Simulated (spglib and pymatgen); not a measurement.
```yaml
crystal:
  lattice:
    - [5.91080, 0.00000, 0.00000]
    - [0.00000, 7.82400, 0.00000]
    - [0.00000, 0.00000, 5.61987]
  atoms:
    - { symbol: La, position: [0.43617, 0.75000, 0.51652] }
    - { symbol: La, position: [0.56383, 0.25000, 0.48348] }
    - { symbol: La, position: [0.06383, 0.25000, 0.01652] }
    - { symbol: La, position: [0.93617, 0.75000, 0.98348] }
    - { symbol: Pd, position: [0.50000, 0.50000, 0.00000] }
    - { symbol: Pd, position: [0.00000, 0.50000, 0.50000] }
    - { symbol: Pd, position: [0.00000, 0.00000, 0.50000] }
    - { symbol: Pd, position: [0.50000, 0.00000, 0.00000] }
    - { symbol: O, position: [0.79769, 0.45160, 0.19827] }
    - { symbol: O, position: [0.20231, 0.54840, 0.80173] }
    - { symbol: O, position: [0.70231, 0.54840, 0.69827] }
    - { symbol: O, position: [0.29769, 0.45160, 0.30173] }
    - { symbol: O, position: [0.29769, 0.04840, 0.30173] }
    - { symbol: O, position: [0.70231, 0.95160, 0.69827] }
    - { symbol: O, position: [0.20231, 0.95160, 0.80173] }
    - { symbol: O, position: [0.79769, 0.04840, 0.19827] }
    - { symbol: O, position: [0.96618, 0.25000, 0.60193] }
    - { symbol: O, position: [0.03382, 0.75000, 0.39807] }
    - { symbol: O, position: [0.53382, 0.75000, 0.10193] }
    - { symbol: O, position: [0.46618, 0.25000, 0.89807] }
```

Question: Write the same structure as an XYZ file.

Answer: 
```xyz
20
Lattice="5.9108 0.0000 0.0000 0.0000 7.8240 0.0000 0.0000 0.0000 5.6199" Properties=species:S:1:pos:R:3 pbc="T T T"
La     2.5781     5.8680     2.9028
La     3.3327     1.9560     2.7171
La     0.3773     1.9560     0.0928
La     5.5335     5.8680     5.5270
Pd     2.9554     3.9120     0.0000
Pd     0.0000     3.9120     2.8099
Pd     0.0000     0.0000     2.8099
Pd     2.9554     0.0000     0.0000
O      4.7150     3.5333     1.1143
O      1.1958     4.2907     4.5056
O      4.1512     4.2907     3.9242
O      1.7596     3.5333     1.6957
O      1.7596     0.3787     1.6957
O      4.1512     7.4453     3.9242
O      1.1958     7.4453     4.5056
O      4.7150     0.3787     1.1143
O      5.7109     1.9560     3.3828
O      0.1999     5.8680     2.2371
O      3.1553     5.8680     0.5728
O      2.7555     1.9560     5.0470
```

The structure is the DFT-relaxed one (GGA, GGA+U or r2SCAN) of Materials Project entry mp-16415. Worked out with spglib and pymatgen to 0.01 Å.
